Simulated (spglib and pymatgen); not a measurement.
## SmYCo4 in F-43m

Space group F-43m (No. 216); a = b = c = 7.2098 Å, α = β = γ = 90.00°

| atom | site | symmetry | x | y | z |
|---|---|---|---|---|---|
| Sm | 4c | -43m | 0.2500 | 0.2500 | 0.2500 |
| Y | 4b | -43m | 0.5000 | 0.5000 | 0.5000 |
| Co | 16e | .3m | 0.8749 | 0.8749 | 0.8749 |

In the conventional cell, repeated periodically, the Sm atom at (0.2500, 0.2500, 0.2500) of the first cell is removed; no atom relaxes.

Which space group has the crystal after this change?

Cubic, point group -43m (order 24, from 24), Pearson symbol cP23. Geometry alone; nothing is said of energy. Sites in one of the equivalent settings:

Space group P-43m (No. 215); a = b = c = 7.2098 Å, α = β = γ = 90.00°

| atom | site | symmetry | x | y | z |
|---|---|---|---|---|---|
| Y | 4e | .3m | 0.2500 | 0.2500 | 0.2500 |
| Co | 12i | ..m | 0.1249 | 0.1249 | 0.6249 |
| Sm | 3c | -42.m | 0.0000 | 0.5000 | 0.5000 |
| Co | 4e | .3m | 0.6249 | 0.6249 | 0.6249 |

Structure: Materials Project mp-1219005, relaxed with DFT. By spglib and pymatgen, symprec 0.01 Å.
